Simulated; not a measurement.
Isomers of C3H6O2, B3LYP-D3(BJ)/def2-TZVP minima from an xTB search, which can miss the lowest.
Isomer 1, SMILES CCC(=O)O (charge 0, multiplicity 1, Z-matrix in Å and degrees):
```
C
H 1 1.0935
H 1 1.0935 2 105.43
C 1 1.5069 2 107.33 3 114.19
O 4 1.2030 1 126.17 2 123.55
O 4 1.3558 5 122.34 1 180.00
H 6 0.9700 4 106.89 5 0.00
C 1 1.5211 2 111.58 3 -121.30
H 8 1.0897 1 111.03 2 -61.42
H 8 1.0897 9 107.47 1 121.61
H 8 1.0904 9 108.45 10 117.06
```
Isomer 2, SMILES COC(C)=O (charge 0, multiplicity 1):
```xyz
11

C      1.841     0.264    -0.078
O      0.468     0.331    -0.492
C     -0.424    -0.241     0.343
C     -1.823    -0.111    -0.192
O     -0.114    -0.778     1.375
H      1.976     0.770     0.877
H      2.407     0.763    -0.859
H      2.158    -0.773     0.023
H     -1.894    -0.594    -1.168
H     -2.521    -0.572     0.501
H     -2.073     0.942    -0.330
```

Cores are frozen in the correlated methods. MP2 and its Hartree–Fock in cc-pVQZ are density fitted.

Programs: an electronic-structure code. Each number belongs to the level named beside it.

The energy of isomer 2 above isomer 1 is E(isomer 2) − E(isomer 1). Total energies (hartree):

```json
[
 {"level": "HF/cc-pVTZ", "isomer 2": "-266.9371153", "isomer 1": "-266.9510627"},
 {"level": "MP2/cc-pVTZ", "isomer 2": "-267.9084682", "isomer 1": "-267.9262595"},
 {"level": "HF/cc-pVQZ", "isomer 2": "-266.9563797", "isomer 1": "-266.9702845"},
 {"level": "MP2/cc-pVQZ", "isomer 2": "-267.9964152", "isomer 1": "-268.0143834"},
 {"level": "CCSD(T)/cc-pVTZ", "isomer 2": "-267.9764553", "isomer 1": "-267.9928788"}
]
```

Problem. Work out the energy of isomer 2 above isomer 1 at the basis-set limit: extrapolate the MP2 correlation part as X⁻³, take Hartree–Fock from the larger set, and add the CCSD(T) − MP2 difference of cc-pVTZ.

Solution. 
1. Differences (1 hartree = 627.509 kcal/mol): HF/cc-pVTZ 8.752; MP2/cc-pVTZ 11.164; HF/cc-pVQZ 8.725; MP2/cc-pVQZ 11.275; CCSD(T)/cc-pVTZ 10.306.
2. Correlation parts, MP2 less HF: 2.412 in cc-pVTZ (X = 3), 2.550 in cc-pVQZ (X = 4).
3. Limit (4³·(2.550) − 3³·(2.412))/(4³ − 3³) = 2.650; with HF/cc-pVQZ it gives 11.376.
4. CCSD(T) less MP2 in cc-pVTZ: -0.858.
Result: 10.52 kcal/mol, against 11.16 at MP2/cc-pVTZ. It is an estimate of this method's limit, not of the exact value.
